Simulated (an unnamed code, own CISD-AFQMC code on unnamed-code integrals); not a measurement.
H2SSi, SMILES `[SiH]S` (excited triplet; H–Si–S–H torsion 93°) (charge 0, multiplicity 3). This triplet is an excited state, 1.55 eV above the relaxed singlet at the level composite: frozen-core CCSD(T) with HF/cc-pVQZ and the correlation energy extrapolated as X^-3 from cc-pVTZ and cc-pVQZ, plus phaseless AFQMC minus CCSD(T) in cc-pVTZ // PBE0-D3(BJ)/def2-TZVP (unnamed code).

Cartesian coordinates (Å):
SMILES: [SiH]S
```xyz
4

Si     0.8466     0.5634     0.2018
S     -1.0537    -0.2393     0.6648
H      1.8772    -0.3615    -0.3654
H     -1.6701     0.0375    -0.5012
```
Charge 0, spin multiplicity 3.

Frozen-core correlation energies in cc-pVTZ at a geometry from PBE0-D3(BJ)/def2-TZVP, on an HF energy of -687.60995 Ha (<S^2> = 2.01). Wave-function levels are from the unnamed code, the walk from an own CISD-AFQMC code on the unnamed code integrals (time step 0.005/Ha, trial state from CCSD amplitudes, largest double 0.03).

| level | correlation energy (mHa) |
|---|---|
| MP2 | -259.3 |
| CCSD | -293.3 |
| CCSD(T) | -306.5 |

### Question
What correlation energy does phaseless AFQMC give, and where does it lie among these levels?

### Answer
-308.8 ± 0.3 mHa (one standard error). AFQMC minus each level: MP2 -49.6 mHa, CCSD -15.5 mHa, CCSD(T) -2.3 mHa.
